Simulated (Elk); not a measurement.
Elk 10.2.4, DFT, PBE, all-electron FP-LAPW, Elk's shipped species files: zinc-blende GaAs, atoms displaced, 4 atoms. Basis and mesh were picked for this test and aren't claimed converged.

```text
tasks
  0

xctype
  20

swidth
  0.001

ngridk
  2 4 4

maxscl
  100

avec
     0.0000000000   10.6826217825   10.6826217825
     5.3413108913    0.0000000000    5.3413108913
     5.3413108913    5.3413108913   -0.0000000000

atoms
  2
  'Ga.in'
  2
  0.9996730000 0.9944820000 0.9946720000    0.0 0.0 0
  0.5004840000 0.0014790000 0.0067440000    0.0 0.0 0
  'As.in'
  2
  0.1214660000 0.2525940000 0.2507770000    0.0 0.0 0
  0.6281330000 0.2476290000 0.2506070000    0.0 0.0 0
```

```bash
OMP_NUM_THREADS=32 OPENBLAS_NUM_THREADS=2 elk
```

The program reports k-points after symmetry: 32, largest matrix size: 383, valence states: 44.

Hardware: AMD EPYC (Zen 5), 96 cores on 1 socket, no SMT, 12 L3 cache groups.

On 32 threads, 2 BLAS threads this takes 11 s. Each time is the median wall time of two to five repeats, run one at a time on the otherwise empty machine; start-up is included. Processes are pinned to neighbouring cores unless said otherwise. The times hold for this build (conda-forge: no MPI, OpenMP (GNU), OpenBLAS with its own threads, FFTW). Scratch files lie in a memory file system. This build's BLAS runs threads of its own beside OpenMP's, on the same cores; «BLAS threads» counts them.

**Question.** What should be changed to get the same answer (within 2.0 meV/atom in energy) sooner? Keep to 32 cores.

**Answer.** This is not unique; one that fits is going from 32 threads, 2 BLAS threads to 32 threads, 1 BLAS thread, the fastest of the measured ones that keep the result.

```diff
-OMP_NUM_THREADS=32 OPENBLAS_NUM_THREADS=2 elk
+OMP_NUM_THREADS=32 OPENBLAS_NUM_THREADS=1 elk
```

Time: 11 s to 3.6 s (3.0× as fast). The BLAS threads cost time here: 32 threads, 2 BLAS threads takes 11 s and 70 core-seconds of CPU time, the same layout with one BLAS thread 3.6 s and 76. These two results differ by: energy under 0.001 meV/atom. Others tried: 32 threads, 32 BLAS threads (20 s).
